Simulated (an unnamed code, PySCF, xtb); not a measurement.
Homolysis of single bonds, series HO-X. Isolated molecules, 0 K electronic values unless said otherwise. One relaxed conformer stands for each flexible species; it need not be the lowest. Strings in code marks are SMILES.

Quantity: homolytic bond dissociation enthalpy at 298 K (no spin–orbit term), in eV. Thermal and zero-point terms are GFN2-xTB rigid-rotor harmonic values (xtb).

Level 1: PBE-D3(BJ)/def2-TZVP // B3LYP-D3(BJ)/def2-TZVP (PySCF)
Level 2: frozen-core MP2/cc-pVTZ // B3LYP-D3(BJ)/def2-TZVP (unnamed code)
Level 3: B3LYP/6-31G* // B3LYP-D3(BJ)/def2-TZVP (PySCF)
Level 4: PBE/6-31G* // B3LYP-D3(BJ)/def2-TZVP (PySCF)

| species | level 1 | level 2 | level 3 | level 4 |
|---|---|---|---|---|
| O–S bond of `OS` (H–O–S–H torsion 91°), giving `[OH]` and `[SH]` | 3.30 | 3.15 | 2.75 | 3.14 |
| C–O bond of `CO`, giving `[CH3]` and `[OH]` | 4.12 | 4.18 | 3.92 | 4.22 |
| C–C bond of `CC(C)O` (C–C–O–H torsion 178°), giving `C[CH]O` (C–C–O–H torsion 177°) and `[CH3]` | 3.61 | 3.90 | 3.54 | 3.71 |
| Si–O bond of `C[Si](C)(C)O` (C–Si–O–H torsion 60°), giving `C[Si](C)C` and `[OH]` | 5.50 | 5.84 | 5.30 | 5.39 |
| C–Si bond of `C[Si](C)(C)O` (C–Si–O–H torsion 60°), giving `C[Si](C)O` (C–Si–O–H torsion 177°) and `[CH3]` | 3.86 | 4.07 | 3.77 | 3.85 |
| C–O bond of `CCO` (C–C–O–H torsion 59°), giving `[CH2]C` and `[OH]` | 4.13 | 4.30 | 3.94 | 4.23 |
| C–C bond of `CCO` (C–C–O–H torsion 59°), giving `[CH2]O` and `[CH3]` | 3.69 | 3.88 | 3.65 | 3.82 |
| O–Si bond of `O[SiH3]`, giving `[OH]` and `[SiH3]` | 5.22 | 5.51 | 4.96 | 5.06 |
| C–O bond of `O=CO` (O–C–O–H torsion 0°), giving `[CH]=O` and `[OH]` | 4.94 | 5.02 | 4.76 | 5.11 |
